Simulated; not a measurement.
# Na on Pt(111): change of the work function, part 3 of 4

How does one ordered layer of Na (fcc site) change the work function of Pt(111), and what dipole does each adsorbate carry?

Plane-wave DFT, PBE, built-in PAW.

So far, work function, upper face (eV): step 2 (the clean slab) 5.70; step 3 (17 atoms, coverage 0.25 ML, cell 2x2) 1.67.

**5. The slab at 0.25 ML, atoms frozen**

This step: plane-wave DFT, PBE, built-in PAW.

To see where the charge goes, the covered slab, the bare substrate and the adsorbate layer are each run at the same frozen positions and on the same grid.

Input file input.yaml:

```yaml
crystal:
  lattice:
    - [5.5437171645, 1.0e-10, 0.0]
    - [2.7718585822, 4.8009998959, 0.0]
    - [0.0, 0.0, 27.6430424182]
  atoms:
    - { symbol: Pt, position: [0.0, 0.0, 0.3255792132] }
    - { symbol: Pt, position: [0.1666666667, 0.1666666667, 0.4074520049] }
    - { symbol: Pt, position: [0.3336775858, 0.3336775858, 0.4914644068] }
    - { symbol: Pt, position: [-0.0017162485, -0.0017162485, 0.5758465214] }
    - { symbol: Pt, position: [0.0, 0.5, 0.3255792132] }
    - { symbol: Pt, position: [0.1666666667, 0.6666666667, 0.4074520049] }
    - { symbol: Pt, position: [0.3336775858, 0.8326448285, 0.4914644068] }
    - { symbol: Pt, position: [-0.0017162485, 0.503432497, 0.5758465214] }
    - { symbol: Pt, position: [0.5, 0.0, 0.3255792132] }
    - { symbol: Pt, position: [0.6666666667, 0.1666666667, 0.4074520049] }
    - { symbol: Pt, position: [0.8326448285, 0.3336775858, 0.4914644068] }
    - { symbol: Pt, position: [0.503432497, -0.0017162485, 0.5758465214] }
    - { symbol: Pt, position: [0.5, 0.5, 0.3255792132] }
    - { symbol: Pt, position: [0.6666666667, 0.6666666667, 0.4074520049] }
    - { symbol: Pt, position: [0.8333333333, 0.8333333333, 0.4904746956] }
    - { symbol: Pt, position: [0.5, 0.5, 0.5781444026] }
    - { symbol: Na, position: [0.1666666667, 0.1666666667, 0.6610197342] }
kpoints:
  mp_grid: { grid: [6, 6, 1] }
hamiltonian:
  xc: pbe
scf:
  occupations: { method: fermi_dirac, width: 0.1 }
  convergence: { dr2_threshold: 1.0e-08 }
efield:
  axis: 3
  dipole_correction: true
  ramp_position: 0.97
  ramp_width: 0.06
output:
  write_potential: true
  write_density: true
  volumetric_format: npy
```

On the command line:

```console
$ dft run input.yaml --threads 4 --pin off --max-ram 6144MiB --backend cpu --events-out ev --progress --plain --runs-dir out
```

Numbers of over 12 decimals in the logs are rounded to 6 here.

The program printed:

```text
[...]
Crystal: 17 atoms, lattice volume = 735.730 Å³
Basis set: ecut = 420 eV, 14397 PW (Γ)
Bands: 179, of which v1, the nominal top of the filled ones, is band 149 counted from 1 (148 counted from 0)
Symmetry: 6 space group operations
[...]
k-points: 7 of 36 (time reversal used)
[...]
SCF iter   1: F=—  HF=-201851.748487 eV  |F-HF|=—  |Δ(HF+E_count)|=         —  Δρ=6.03e-3  dr2=3.28e0  ethr=1.77e-3  p=0.514 e·Å  D=1.26e-1 V/Å  ΔV_dip=-3.49 eV  dr2_dipole=1.17e0  V_vac-E_F(+/−)=1.71/5.21 eV  ⟨swp⟩=7.6  Hψ=5094  notcnv=0  defer=56
[...]
SCF iter  13: F=-201851.729374 eV  HF=-201851.729374 eV  |F-HF|=1.19e-9  |Δ(HF+E_count)|=   1.25e-9  Δρ=1.98e-7  dr2=1.42e-9  ethr=3.37e-12  p=0.586 e·Å  D=1.44e-1 V/Å  ΔV_dip=-3.99 eV  dr2_dipole=4.20e-10  V_vac-E_F(+/−)=1.67/5.66 eV  ⟨swp⟩=14.6  Hψ=3637  notcnv=0
SCF 1 converged in 13 iterations: F = -201851.729374 eV  dr2 = 1.42e-9
[...]
WARN: The output density's exchange-correlation potential varies sharply where the density is thin. Do not read a vacuum level from v_tot or v_xc, or from such a field of the output density. On a cell that repeats whose density bears no net charge and no dipole along the vacuum's axis use v_es (v_loc + v_h of the components); under efield.dipole_correction with no amplitude use v_es + v_field, which holds any externa [...]
SCF converged after 13 iterations
Free energy (F): -201851.729374 eV
[...]
Internal energy: -201850.861834 eV  (E = F + TS)
E sigma→0 (E₀):  -201851.295604 eV
Entropy (-TS):   -0.867539 eV (-51.032 meV/atom)
Fermi energy:    5.408796 eV
Dipole field:    D = 0.144262 V/Å  (p = 0.586557 e·Å, saw-weighted, corrected)
Work function:   Φ+ = 1.6682 eV   Φ− = 5.6560 eV
[...]
--- Band table (eV; the first three rows and the last of 7) ---
  k-point 0: bands = [... 145 lower, 5.7483, 5.7483, 5.9980, 6.0008, 6.0008, 6.0315, 6.0320, 6.0320, ... 26 higher]
  k-point 1: bands = [... 145 lower, 5.4996, 5.5166, 5.5276, 5.5366, 5.6945, 5.7310, 5.7321, 5.7645, ... 26 higher]
  k-point 2: bands = [... 145 lower, 5.0044, 5.0423, 5.3812, 5.3979, 5.3999, 5.4590, 5.6992, 5.7110, ... 26 higher]
  k-point 6: bands = [... 145 lower, 4.9894, 5.0162, 5.0437, 5.0484, 5.0914, 5.1323, 5.1510, 5.1609, ... 26 higher]
```

Wall time 48 s (4 threads of Arm Neoverse V1, shared host); peak memory 2.8 GiB.

This step gave:

* work function, upper face: 1.668 eV
* dipole along the normal: 0.5866 e·Å
* step between the vacuum levels: -3.988 eV

The work function of the upper face is 1.67 eV.

**6. The substrate of the 0.25 ML cell alone**

System of this step: Na/Pt(111), substrate alone, atoms held. The cell holds 16 atoms: 16 Pt. Cell: a = 5.544 Å, b = 5.544 Å, c = 27.643 Å, α = 90.0°, β = 90.0°, γ = 60.0°. Vacuum lies along c.

The second part, atoms unmoved.

input.yaml: that of step 5 with these lines changed.

```diff
@@ -22,3 +22,2 @@
     - { symbol: Pt, position: [0.5, 0.5, 0.5781444026] }
-    - { symbol: Na, position: [0.1666666667, 0.1666666667, 0.6610197342] }
 kpoints:
```

The program printed:

```text
[...]
Crystal: 16 atoms, lattice volume = 735.730 Å³
Basis set: ecut = 420 eV, 14397 PW (Γ)
Bands: 173, of which v1, the nominal top of the filled ones, is band 144 counted from 1 (143 counted from 0)
Symmetry: 6 space group operations
[...]
k-points: 7 of 36 (time reversal used)
[...]
SCF iter   1: F=—  HF=-200364.047843 eV  |F-HF|=—  |Δ(HF+E_count)|=         —  Δρ=6.06e-3  dr2=2.24e0  ethr=1.77e-3  p=-0.002 e·Å  D=-3.92e-4 V/Å  ΔV_dip=0.01 eV  dr2_dipole=3.12e-1  V_vac-E_F(+/−)=5.29/5.28 eV  ⟨swp⟩=7.3  Hψ=5081  notcnv=0  defer=36
[...]
SCF iter  12: F=-200364.012784 eV  HF=-200364.012784 eV  |F-HF|=5.82e-10  |Δ(HF+E_count)|=   1.47e-8  Δρ=4.27e-7  dr2=2.83e-9  ethr=3.47e-12  p=-0.006 e·Å  D=-1.50e-3 V/Å  ΔV_dip=0.04 eV  dr2_dipole=3.86e-11  V_vac-E_F(+/−)=5.71/5.67 eV  ⟨swp⟩=13.6  Hψ=4206  notcnv=0
SCF 1 converged in 12 iterations: F = -200364.012784 eV  dr2 = 2.83e-9
[...]
SCF converged after 12 iterations
Free energy (F): -200364.012784 eV
[...]
Internal energy: -200363.138272 eV  (E = F + TS)
E sigma→0 (E₀):  -200363.575528 eV
Entropy (-TS):   -0.874512 eV (-54.657 meV/atom)
Fermi energy:    3.798072 eV
Dipole field:    D = -0.001493 V/Å  (p = -0.006070 e·Å, saw-weighted, corrected)
Work function:   Φ+ = 5.7149 eV   Φ− = 5.6736 eV
[...]
--- Band table (eV; the first three rows and the last of 7) ---
  k-point 0: bands = [... 140 lower, 4.1312, 4.1319, 4.3554, 4.3920, 4.3920, 4.3930, 4.4784, 4.4835, ... 25 higher]
  k-point 1: bands = [... 140 lower, 3.7798, 3.9079, 3.9380, 3.9391, 4.0981, 4.1456, 4.1485, 4.2021, ... 25 higher]
  k-point 2: bands = [... 140 lower, 3.4532, 3.4720, 3.5025, 3.7953, 3.8130, 3.8139, 3.8622, 4.1093, ... 25 higher]
  k-point 6: bands = [... 140 lower, 3.3341, 3.3871, 3.4263, 3.4755, 3.4878, 3.4980, 3.5194, 3.5664, ... 25 higher]
```

It took 44 s on 4 threads; peak memory 2.7 GiB; 2.9 min of CPU time.

Numbers from this step:

* energy at zero smearing: -200363.5755 eV
* work function, upper face: 5.715 eV
* work function, lower face: 5.674 eV
* dipole along the normal: -0.006070 e·Å
* step between the vacuum levels: 0.04128 eV

The work function of the upper face is 5.71 eV.

**7. The adsorbate layer of the 0.25 ML cell alone**

System of this step: Na/Pt(111), adsorbate layer alone, atoms held. The cell holds 1 atom: 1 Na. Cell: a = 5.544 Å, b = 5.544 Å, c = 27.643 Å, α = 90.0°, β = 90.0°, γ = 60.0°. Vacuum lies along c.

The third part; a free layer of atoms may carry a moment, so spin is on.

input.yaml, the sections that differ from step 6:

```yaml
crystal:
  lattice:
    - [5.5437171645, 1.0e-10, 0.0]
    - [2.7718585822, 4.8009998959, 0.0]
    - [0.0, 0.0, 27.6430424182]
  atoms:
    - { symbol: Na, position: [0.1666666667, 0.1666666667, 0.6610197342], spin: 1.0 }
magnetization:
  spin_polarized: true
# kpoints, hamiltonian, scf, efield, output: as in step 6
```

The program printed:

```text
[...]
Crystal: 1 atoms, lattice volume = 735.730 Å³
Basis set: ecut = 420 eV, 14397 PW (Γ)
Bands: 9, of which v1, the nominal top of the filled ones, is band 5 counted from 1 (4 counted from 0)
Symmetry: 12 space group operations
k-points: 7 of 36
[...]
Starting moments: Σ|m| = 1 μB on 1 of 1 site
[...]
SCF iter   7: F=—  HF=-1485.605696 eV  |F-HF|=—  |Δ(HF+E_count)|=   6.35e-3  Δρ=2.08e-3 (↑2.07e-3 ↓2.08e-3)  dr2=2.64e-7  dr2_m=2.90e-2  M=0.014 μB ∫|m|=0.018 μB  β_m=0.33  ethr=1.63e-9  p=0.000 e·Å  D=4.63e-7 V/Å  ΔV_dip=-0.00 eV  dr2_dipole=1.47e-12  V_vac-E_F(+/−)=2.87/2.87 eV  ⟨swp⟩=3.1  Hψ=274  notcnv=0
[...]
spin-set hold released at iteration 7 (site moments contracting): the magnetisation degrees of freedom join the quasi-Newton model from the next iteration; the mixer history was flushed
SCF iter   8: F=—  HF=-1485.609044 eV  |F-HF|=—  |Δ(HF+E_count)|=   3.35e-3  Δρ=1.42e-3 (↑1.41e-3 ↓1.42e-3)  dr2=1.42e-7  dr2_m=1.35e-2  M=0.011 μB ∫|m|=0.014 μB  β_m=0.52  ethr=1.63e-9  p=0.000 e·Å  D=2.08e-7 V/Å  ΔV_dip=-0.00 eV  dr2_dipole=4.65e-15  V_vac-E_F(+/−)=2.87/2.87 eV  ⟨swp⟩=3.1  Hψ=268  notcnv=0  κ⁻¹=1.0e0(r=1)
density mixer auto → broyden: gapped, with few screened modes (density of states about μ 0.91 of a free-electron gas's, 16 screened modes)
SCF iter   9: F=—  HF=-1485.612214 eV  |F-HF|=—  |Δ(HF+E_count)|=   3.17e-3  Δρ=2.21e-5 (↑2.21e-5 ↓2.12e-5)  dr2=1.41e-8  dr2_m=3.15e-6  M=0.002 μB ∫|m|=0.003 μB  β_m=0.49  ethr=1.58e-9  p=0.000 e·Å  D=1.63e-7 V/Å  ΔV_dip=-0.00 eV  dr2_dipole=1.65e-15  V_vac-E_F(+/−)=2.88/2.88 eV  ⟨swp⟩=3.4  Hψ=280  notcnv=0  κ⁻¹=2.1e-5(r=2)
[...]
SCF iter  14: F=-1485.612321 eV  HF=-1485.612321 eV  |F-HF|=6.16e-10  |Δ(HF+E_count)|=   5.94e-9  Δρ=1.45e-8 (↑4.40e-9 ↓1.45e-8)  dr2=1.65e-12  dr2_m=4.07e-13  M=0.000 μB ∫|m|=0.000 μB  ethr=1.00e-12  p=0.000 e·Å  D=1.44e-7 V/Å  ΔV_dip=-0.00 eV  dr2_dipole=2.32e-18  V_vac-E_F(+/−)=2.88/2.88 eV  ⟨swp⟩=3.3  Hψ=302  notcnv=0
SCF 1 converged in 14 iterations: F = -1485.612321 eV  dr2 = 1.65e-12
[...]
WARN: the starting moments were not kept: the SCF closed with an absolute magnetisation of 1.6e-6 μB, where they sum to 1 μB in size (1 site). That is at most 0.1 of that sum. Measured as dr2_m measures the in/out step, that magnetisation stands 1.7e-12 eV from none, at or under the dr2_threshold of 1.0e-8 eV: it is no larger than a step whose dr2_m would equal this threshold. The system may hold no moment; this SCF  [...]
[...]
this state was not tested for a lower state beside it, because the mixer in use, unlike msr1, does not test its closes by its own steps (another_mixer; see scf.mixing.algorithm and scf.lower_state_search)
SCF converged after 14 iterations
Magnetization: 0.0000 μB (4.5000 up, 4.5000 down)
Absolute magnetization: 0.0000 μB (∫|ρ↑−ρ↓|, with the PAW one-centre terms)
[...]
Per-site moments (μB) at R_I (Å): [(5.687478020695092e-7, 2.286783)]
Free energy (F): -1485.612321 eV
[...]
Internal energy: -1485.580552 eV  (E = F + TS)
E sigma→0 (E₀):  -1485.596436 eV
Entropy (-TS):   -0.031769 eV (-31.769 meV/atom)
Fermi energy:    -2.580528 eV
Dipole field:    D = 0.000000 V/Å  (p = 0.000001 e·Å, saw-weighted, corrected)
Work function:   Φ+ = 2.8758 eV   Φ− = 2.8758 eV
[...]
--- Band table (eV; the first three rows and the last of 14) ---
[...]
```

Wall time 5.4 s (4 threads); peak memory 0.79 GiB.

This step gave:

- energy at zero smearing: -1485.5964 eV
- work function, upper face: 2.876 eV
- dipole along the normal: 5.82e-7 e·Å

At this spacing and smearing the free layer keeps no moment.

**8. Density difference at 0.25 ML**

This step: plane-wave DFT, PBE, built-in PAW; density difference on adsorption.

The densities of the parts are taken from that of the whole and averaged over planes; the first moment of what is left gives the step in the potential.

This step gave:

| Item | Value |
| --- | --- |
| largest charge moved | 0.01109 e/Å² |
| potential step from the moved charge | -4.029 eV |

The electron density difference oscillates, so the rows of the table below give means over windows of 1 Å about each position, cut where the curve ends. Its maxima inside the range that stand out by 2 % of the span (Å: e/Å³): 8.6: 3.2e-4, 10.8: 5.6e-4, 11.7: 2.7e-4, 13.4: 2.3e-4, 14.1: 0.00158, 15.4: -7.1e-4, 16.0: 9.5e-4, 17.0: 0.0159. Its minima: 9.9: -2.4e-4, 11.2: -8.4e-4, 13.0: -3.5e-4, 13.7: -2.1e-4, 15.0: -0.00231, 15.7: -0.00233, 16.3: -0.00472, 19.1: -0.00575.

Planar mean, whole system less its parts. Table of electron density difference by z; means over each step:

| z (Å) | electron density difference (e/Å³) |
| --- | --- |
| 6 | -1.2e-6 |
| 7 | -2.5e-5 |
| 8 | -5.1e-5 |
| 9 | 1.1e-4 |
| 10 | -1.0e-4 |
| 11 | -3.7e-5 |
| 12 | 1.5e-4 |
| 13 | -8.4e-5 |
| 14 | 6.4e-4 |
| 15 | -0.00146 |
| 16 | -0.00163 |
| 17 | 0.0116 |
| 18 | 8.1e-4 |
| 19 | -0.00516 |
| 20 | -0.00354 |
| 21 | -9.7e-4 |
| 22 | -1.8e-4 |
| 23 | -2.5e-5 |
| 24 | -2.0e-6 |
| 25 | 2.3e-7 |

Planar mean, whole system less its parts. Table of electrons moved below z by z:

| z (Å) | electrons moved below z (e/Å²) |
| --- | --- |
| 6 | -2.9e-7 |
| 7 | -7.6e-6 |
| 8 | -8.8e-5 |
| 9 | -1.9e-5 |
| 10 | -5.7e-5 |
| 11 | 1.1e-4 |
| 12 | -1.2e-5 |
| 13 | -6.7e-5 |
| 14 | 2.0e-4 |
| 15 | -3.3e-4 |
| 16 | -0.00135 |
| 17 | 0.00348 |
| 18 | 0.0111 |
| 19 | 0.00712 |
| 20 | 0.00225 |
| 21 | 4.4e-4 |
| 22 | 6.6e-5 |
| 23 | 6.1e-6 |
| 24 | -4.3e-7 |

[end of part 3 of 4]

[Logs are printed without paths, hosts, clocks, repeated set-up lines and the standing remarks that a program may print on its own settings, such as how far it seeks lower states.]

[Hosts, paths, dates, database ids (printed as entryN), source tags and the programs' standing remarks are cut or masked in the printed files.]

[Maps of the electrostatic potential energy from the program leave out the sawtooth potential of an applied field or a dipole correction, so their vacuum need not be flat; planar profiles and work functions include it.]
